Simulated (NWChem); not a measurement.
```csv
,SMILES,formula,geometry optimised at
A,Cl[Si@H](C(=O)O)F,CH2ClFO2Si,B3LYP/6-31G* (spherical d)
B,F/C=C\C(F)F,C3H3F3,B3LYP/6-31G* (spherical d)
C,CC(F)=C(F)F,C3H3F3,B3LYP/6-31G* (spherical d)
D,Cl[Si]1(OCO1)F,CH2ClFO2Si,B3LYP/6-31G* (spherical d)
```

Question: Rank by dipole moment, lowest first, as NWChem gives it at BLYP/def2-SVP. Flexible species stand in one conformer each, which need not be the lowest.

Answer: D (1.12 D), C (1.64 D), B (2.02 D), A (2.29 D)
